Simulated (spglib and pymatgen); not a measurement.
Data:

```yaml
crystal:
  lattice:
    - [4.00549, 0.00000, 0.00000]
    - [0.00000, 4.01446, 0.00000]
    - [-0.00068, 0.00000, 5.83502]
  atoms:
    - { symbol: Bi, position: [0.24790, 0.25595, 0.28293] }
    - { symbol: Bi, position: [0.75210, 0.75595, 0.71707] }
    - { symbol: O, position: [0.75125, 0.25309, 0.50126] }
    - { symbol: O, position: [0.24875, 0.75309, 0.49874] }
    - { symbol: F, position: [0.75802, 0.24702, 0.00163] }
    - { symbol: F, position: [0.24198, 0.74702, 0.99837] }
```

Task: Find the space group, the conventional cell and the occupied Wyckoff positions.

Result: Monoclinic, point group 2, Pearson symbol mP6; the primitive cell holds 6 atoms. Sites, in one of the equivalent choices of origin:

Space group P2₁ (No. 4); a = 4.005 Å, b = 4.014 Å, c = 5.835 Å, α = γ = 90.00°, β = 90.01°

| atom | site | symmetry | x | y | z |
|---|---|---|---|---|---|
| Bi | 2a | 1 | 0.2479 | 0.2560 | 0.2829 |
| O | 2a | 1 | 0.2488 | 0.7531 | 0.4987 |
| F | 2a | 1 | 0.7580 | 0.2470 | 0.0016 |

The structure is the DFT-relaxed one (GGA, GGA+U or r2SCAN) of Materials Project entry mp-1399519. Worked out with spglib and pymatgen to 0.01 Å.
